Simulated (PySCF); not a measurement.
Gas-phase reaction: 2 AlCl3.H2O + AlH = 2 OH + 3 AlHCl2

Method: PySCF energies plus ideal-gas RRHO corrections (1 bar). † marks an energy on the PBE0/def2-TZVP geometry and frequencies; other levels use their own. MP2 freezes the core. 6-31G* has spherical d functions here. Open shells (unrestricted): OH (multiplicity 2, electronic degeneracy 4); the rest are closed-shell singlets. Spin-orbit splitting is ignored; it lowers the true energy and changes the entropy of OH. B3LYP is the form with VWN-RPA correlation. Adducts (AlCl3.H2O) have no counterpoise correction, and HF, PBE, BLYP, B3LYP and PBE0 lack dispersion. AlCl3.H2O, AlHCl2: computed as isolated molecules; such fragments, hydroxides, amides, oligomers or adducts are transient or little studied in the gas. MP2 isn't extrapolated to the basis-set limit; its ΔH°(298 K) is 651.4 kJ in def2-SVP and 655.5 kJ in def2-TZVPP. The harmonic model lacks anharmonicity and excited electronic states, which grow with temperature; levels with a mode under 35 cm⁻¹ are left out. Soft modes under 120 cm⁻¹ make the harmonic entropy rough for AlCl3.H2O.

| level | ΔE electronic, kJ | ΔH°(298 K), kJ | ΔS°(298 K), J/K | ΔG°(1200 K), kJ |
|---|---|---|---|---|
| B3LYP/6-31G* | 624 | 581 | 296 | 236 |
| B3LYP/def2-TZVP† | 603 | 559 | 292 | 220 |
| M06-2X/def2-TZVP† | 691 | 647 | 292 | 308 |
| MP2/def2-SVP† | 695 | 651 | 292 | 313 |
| MP2/def2-TZVPP† | 699 | 656 | 292 | 317 |
| PBE/def2-TZVP† | 646 | 603 | 292 | 264 |
| PBE0/def2-QZVP† | 634 | 591 | 292 | 252 |
| ωB97X-V/def2-TZVP† | 640 | 597 | 292 | 258 |
ΔH° is lowest at B3LYP/def2-TZVP† and highest at MP2/def2-TZVPP†. No reference value is set beside these.
